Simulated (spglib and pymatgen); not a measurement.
Space group Fd-3m, origin choice 1 (No. 227); a = 11.032 Å, b = 11.032 Å, c = 11.032 Å, α = 90.00°, β = 90.00°, γ = 90.00°

```csv
atom,site,symmetry,x,y,z
Y,16c,.-3m,0.1250,0.1250,0.1250
Zn,8b,-43m,0.5000,0.5000,0.5000
S,32e,.3m,0.3735,0.3735,0.3735
```

### Question
Decompose the zone-centre vibrations into irreducible representations and say which are IR or Raman active.

### Answer
Point group m-3m, 14 atoms in the primitive cell, 42 modes. Γ = A1g + Eg + T1g + 3T2g + 2A2u + 2Eu + 5T1u + 2T2u. Acoustic: T1u. IR active: 4T1u. Raman active: A1g + Eg + 3T2g. Silent: T1g + 2A2u + 2Eu + 2T2u. (Labels as in phonopy's character tables, standard setting.)

### Question
Which tensor components does the point group allow?

### Answer
Point group: m-3m
Centre of inversion: yes
Chiral (Sohncke) group: no
Spontaneous polarisation: forbidden
Dielectric tensor: 1 independent; non-zero ε11, ε22, ε33
Piezoelectric tensor: all zero
Elastic tensor: 3 independent; non-zero C11, C12, C13, C22, C23, C33, C44, C55, C66

(Cartesian frame: a along x, b in the xy plane; Voigt indices.)

Coordinates from mp-1001015 of the Materials Project (computed, not measured). Analysis: spglib and pymatgen, 0.01 Å.
